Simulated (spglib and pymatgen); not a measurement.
**Na4CoO3 in Cc**

Space group Cc (No. 9); a = 10.884 Å, b = 5.687 Å, c = 8.100 Å, α = 90.00°, β = 114.12°, γ = 90.00°

| atom | site | symmetry | x | y | z |
|---|---|---|---|---|---|
| Na | 4a | 1 | 0.0828 | 0.1583 | 0.5646 |
| Na | 4a | 1 | 0.4881 | 0.1601 | 0.3859 |
| Na | 4a | 1 | 0.2647 | 0.1687 | 0.9721 |
| Na | 4a | 1 | 0.1870 | 0.2890 | 0.2878 |
| Co | 4a | 1 | 0.3584 | 0.6517 | 0.1869 |
| O | 4a | 1 | 0.1902 | 0.5068 | 0.0460 |
| O | 4a | 1 | 0.3065 | 0.0502 | 0.7286 |
| O | 4a | 1 | 0.0197 | 0.0092 | 0.2731 |

Question: Expand the sites to the full conventional cell.

Answer: 32 atoms, in fractional coordinates:

```tsv
atom	x	y	z
Na	0.0828	0.1583	0.5646
Na	0.0828	0.8417	0.0646
Na	0.5828	0.3417	0.0646
Na	0.5828	0.6583	0.5646
Na	0.4881	0.1601	0.3859
Na	0.4881	0.8399	0.8859
Na	0.9881	0.3399	0.8859
Na	0.9881	0.6601	0.3859
Na	0.2647	0.1687	0.9721
Na	0.2647	0.8313	0.4721
Na	0.7647	0.3313	0.4721
Na	0.7647	0.6687	0.9721
Na	0.1870	0.2890	0.2878
Na	0.1870	0.7110	0.7878
Na	0.6870	0.2110	0.7878
Na	0.6870	0.7890	0.2878
Co	0.3584	0.3483	0.6869
Co	0.3584	0.6517	0.1869
Co	0.8584	0.1517	0.1869
Co	0.8584	0.8483	0.6869
O	0.1902	0.4932	0.5460
O	0.1902	0.5068	0.0460
O	0.6902	0.0068	0.0460
O	0.6902	0.9932	0.5460
O	0.3065	0.0502	0.7286
O	0.3065	0.9498	0.2286
O	0.8065	0.4498	0.2286
O	0.8065	0.5502	0.7286
O	0.0197	0.0092	0.2731
O	0.0197	0.9908	0.7731
O	0.5197	0.4908	0.7731
O	0.5197	0.5092	0.2731
```

Coordinates from mp-18762 of the Materials Project (computed, not measured). By spglib and pymatgen, symprec 0.01 Å.
